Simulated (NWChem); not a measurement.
Two isomers of C$_{3}$H$_{5}$BO$_{2}$, each optimised at PBE0/def2-SVP with NWChem. Flexible species stand in one conformer each, which need not be the lowest. 

A: OB(C=C=C)O
B: CB1OC=CO1

Q: Which is lower in energy, by how much, and how do their other properties compare?

A: B is lower by 20.5 kcal/mol in electronic energy; with zero-point energies, B − A = -18.7 kcal/mol.
```json
[
 {"": "highest occupied level (eV)", "A": "-7.24", "B": "-6.76"},
 {"": "orbital gap (eV)", "A": "7.04", "B": "7.68"},
 {"": "dipole (D)", "A": "2.56", "B": "0.88"},
 {"": "highest harmonic frequency (cm⁻¹)", "A": "3929", "B": "3315"},
 {"": "zero-point energy (kcal/mol)", "A": "50.7", "B": "52.5"}
]
```
